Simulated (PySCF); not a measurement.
Gas-phase reaction: 2 AlCl₂OH ⇌ AlCl₃.H₂O + AlO + Cl

Computed with PySCF and rigid-rotor harmonic-oscillator thermochemistry at 1 bar. † marks an energy on the PBE0/def2-TZVP geometry and frequencies. Open shells (unrestricted): AlO (multiplicity 2), Cl (multiplicity 2); the rest are closed-shell singlets. Spin-orbit splitting is ignored; it lowers the true energy and changes the entropy of Cl. B3LYP is the form with VWN-RPA correlation. Adducts (AlCl₃.H₂O) have no counterpoise correction, and HF, PBE, BLYP, B3LYP and PBE0 lack dispersion. AlCl₂OH, AlCl₃.H₂O: computed as isolated molecules; such fragments, hydroxides, amides, oligomers or adducts are transient or little studied in the gas.

B3LYP/def2-TZVP† gives ΔH°(298 K) = 680 kJ.

**Question.** What do PBE0/def2-SVP†, BLYP/def2-TZVP†, r2SCAN/def2-TZVP† give?

**Answer.** PBE0/def2-SVP†: 679 kJ; BLYP/def2-TZVP†: 651 kJ; r2SCAN/def2-TZVP†: 698 kJ. For scale, ΔH°(298 K) is 680 kJ at this level, 709 kJ at ωB97M-V/def2-TZVP†, and runs from 642 to 751 kJ over the 14 levels computed.
